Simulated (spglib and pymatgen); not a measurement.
Na₂LiGaF₆: a form to analyse

Input:

```xyz
10
Lattice="0.0000 3.9074 3.9074 3.9074 0.0000 3.9074 3.9074 3.9074 0.0000" Properties=species:S:1:pos:R:3 pbc="T T T"
Na     1.9537     1.9537     1.9537
Na     5.8611     5.8611     5.8611
Li     3.9074     3.9074     3.9074
Ga     0.0000     0.0000     0.0000
F      3.9074     3.9074     1.9087
F      3.9074     3.9074     5.9061
F      1.9087     3.9074     3.9074
F      5.9061     3.9074     3.9074
F      3.9074     1.9087     3.9074
F      3.9074     5.9061     3.9074
```

**Question.** Determine the space group and list the independent atoms.

**Answer.** Cubic, point group m-3m, Pearson symbol cF40; the primitive cell holds 10 atoms. Sites, in one of the equivalent choices of origin:

Space group Fm-3m (No. 225); a = b = c = 7.8148 Å, α = β = γ = 90.00°

```json
[
 {"atom": "Na", "site": "8c", "symmetry": "-43m", "x": "0.2500", "y": "0.2500", "z": "0.2500"},
 {"atom": "Li", "site": "4b", "symmetry": "m-3m", "x": "0.5000", "y": "0.5000", "z": "0.5000"},
 {"atom": "Ga", "site": "4a", "symmetry": "m-3m", "x": "0.0000", "y": "0.0000", "z": "0.0000"},
 {"atom": "F", "site": "24e", "symmetry": "4m.m", "x": "0.0000", "y": "0.0000", "z": "0.2442"}
]
```

Coordinates from mp-1114242 of the Materials Project (computed, not measured). By spglib and pymatgen, symprec 0.01 Å.
